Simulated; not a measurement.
**A series of runs on the (001) slab of HgTe (cut from a parent of space group no. 216; 8 atoms in the cell)**

```xyz
8
Lattice="4.7397 0.0000 0.0000 -4.7397 4.7397 0.0000 0.0000 0.0000 23.5150" Properties=species:S:1:pos:R:3 pbc="T T T"
Hg     0.0000     0.0000    10.9350
Hg    -2.3699     2.3699     7.6450
Hg     0.0000     0.0000    17.5150
Hg    -2.3699     2.3699    14.2250
Te     0.0000     2.3699     9.2900
Te     2.3699     0.0000     6.0000
Te     0.0000     2.3699    15.8700
Te     2.3699     0.0000    12.5800
```

Base run A: PBE, PAW files, self-consistent single point.

Its settings: basis.ecutwfc = 420 eV; kpoints.mp_grid.grid = 5 5 1; hamiltonian.xc = pbe; hamiltonian.pseudopotentials = {kind: paw} (the program's default PAW files); scf.occupations.method = gaussian; scf.occupations.width = 0.1 eV; efield.axis = 3; efield.dipole_correction = true.

The starting cell comes from a database of computed structures (which also holds hypothetical and non-ambient phases and stackings), without a prior relaxation at this level. The slab is cut from that crystal, and its faces are unrelaxed. Its lattice was rescaled in the plane by a random factor within 2.5 % of one. Spin polarisation is off, though cut faces can carry moments; the slab shows no gap.

Runs:
- B: hamiltonian.pseudopotentials: {kind: paw} (the program's default PAW files) → {kind: paw_fr}; magnetization.noncollinear: default → true; magnetization.spin_orbit: default → true [PBE with spin-orbit coupling]
- C: hamiltonian.pseudopotentials: {kind: paw} (the program's default PAW files) → {kind: paw_fr}; magnetization.noncollinear: default → true; magnetization.spin_orbit: default → false
- D: hamiltonian.xc: pbe → lda; hamiltonian.pseudopotentials: {kind: paw} (the program's default PAW files) → {kind: paw_fr}; magnetization.noncollinear: default → true; magnetization.spin_orbit: default → true [LDA (PW92) with spin-orbit coupling]

Q: What does run B change against A?

A: The largest force goes from 0.571 to 0.542 eV/Å.

Q: What does run D change against A?

A: The largest force goes from 0.571 to 0.892 eV/Å.

| run | largest force (eV/Å) |
|---|---|
| A | 0.571 |
| B | 0.542 |
| C | 0.571 |
| D | 0.892 |

Keys are those of the program.
